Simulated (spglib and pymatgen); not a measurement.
This cell was written in a non-standard basis with a shifted origin.

```cif
data_Al8Fe4Yb
_chemical_formula_sum 'Al8 Fe4 Yb1'
_space_group_name_H-M_alt 'P 1'
_space_group_IT_number 1
_cell_length_a 6.62781
_cell_length_b 6.62781
_cell_length_c 8.67189
_cell_angle_alpha 49.141
_cell_angle_beta 49.141
_cell_angle_gamma 44.607
loop_
_space_group_symop_operation_xyz
  'x, y, z'
loop_
_atom_site_label
_atom_site_type_symbol
_atom_site_fract_x
_atom_site_fract_y
_atom_site_fract_z
_atom_site_occupancy
Al1 Al 0.50335 0.03865 0.11335 1
Al2 Al 0.16523 0.70053 0.11335 1
Al3 Al 0.77856 0.31386 0.00002 1
Al4 Al 0.00335 0.53865 0.00002 1
Al5 Al 0.50335 0.03865 0.43711 1
Al6 Al 0.84147 0.37677 0.43711 1
Al7 Al 0.22814 0.76344 0.55044 1
Al8 Al 0.00335 0.53865 0.55044 1
Fe1 Fe 0.50335 0.53865 0.27523 1
Fe2 Fe 0.50335 0.53865 0.77523 1
Fe3 Fe 0.00335 0.03865 0.77523 1
Fe4 Fe 0.00335 0.03865 0.27523 1
Yb1 Yb 0.50335 0.03865 0.77523 1
```

Task: What is the symmetry of this crystal? Give space group, standard cell and sites.

Result: Tetragonal, point group 4/mmm, Pearson symbol tI26; the primitive cell holds 13 atoms. Sites, in one of the equivalent choices of origin:

Space group I4/mmm (No. 139); a = b = 8.6719 Å, c = 5.0307 Å, α = β = γ = 90.00°

```tsv
atom	site	symmetry	x	y	z
Yb	2a	4/mmm	0.0000	0.0000	0.0000
Al	8i	m2m.	0.0000	0.3381	0.0000
Al	8j	m2m.	0.0000	0.2248	0.5000
Fe	8f	..2/m	0.2500	0.2500	0.2500
```

Structure: Materials Project mp-1104202, relaxed with DFT. By spglib and pymatgen, symprec 0.01 Å.
